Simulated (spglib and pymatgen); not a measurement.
**NaPH3NO3 structure problem**

```cif
data_H6N2Na2O6P2
_chemical_formula_sum 'Na2 H6 P2 N2 O6'
_space_group_name_H-M_alt 'P63'
_space_group_IT_number 173
_space_group_name_Hall 'P 6c'
_cell_length_a 5.80626
_cell_length_b 5.80626
_cell_length_c 6.14105
_cell_angle_alpha 90.000
_cell_angle_beta 90.000
_cell_angle_gamma 120.000
loop_
_atom_site_label
_atom_site_type_symbol
_atom_site_symmetry_multiplicity
_atom_site_Wyckoff_symbol
_atom_site_fract_x
_atom_site_fract_y
_atom_site_fract_z
_atom_site_occupancy
Na1 Na 2 a 0.00000 0.00000 0.49931 1
H1 H 6 c 0.64678 0.15501 0.16247 1
P1 P 2 b 0.33333 0.66667 0.30765 1
N1 N 2 b 0.66667 0.33333 0.10177 1
O1 O 6 c 0.22686 0.37482 0.24999 1
```

### Question
Compute the powder pattern for Fe Kα radiation (λ = 1.93735 Å).

### Answer
Simulated powder pattern, Fe Kα, λ = 1.93735 Å (kinematic, ideal powder, no thermal factors, no anomalous dispersion; the 30 strongest lines at most, above 1 %, up to 2θ = 90°):

```tsv
2θ (°)	I/Imax (%)	hkl
28.83	100	(1 0 -1 1)
36.78	13	(0002)
38.98	40	(1 1 -2 0)
43.32	5.6	(1 1 -2 1)
43.39	23	(1 0 -1 2)
45.32	2.6	(2 0 -2 0)
49.21	9.6	(2 0 -2 1)
54.67	4.4	(1 1 -2 2)
59.73	21	(2 0 -2 2)
61.29	4.5	(2 1 -3 0)+(1 2 -3 0)
61.45	16	(1 0 -1 3)
64.49	9.2	(2 1 -3 1)+(1 2 -3 1)
70.61	7.0	(3 0 -3 0)
73.61	1.4	(3 0 -3 1)
73.66	4.0	(1 2 -3 2)+(2 1 -3 2)
75.21	3.1	(2 0 -2 3)
78.24	2.6	(0004)
82.55	3.2	(1 0 -1 4)
83.72	11	(2 2 -4 0)
88.13	6.3	(1 2 -3 3)+(2 1 -3 3)
```

Coordinates from mp-632684 of the Materials Project (computed, not measured). By spglib and pymatgen, symprec 0.01 Å.
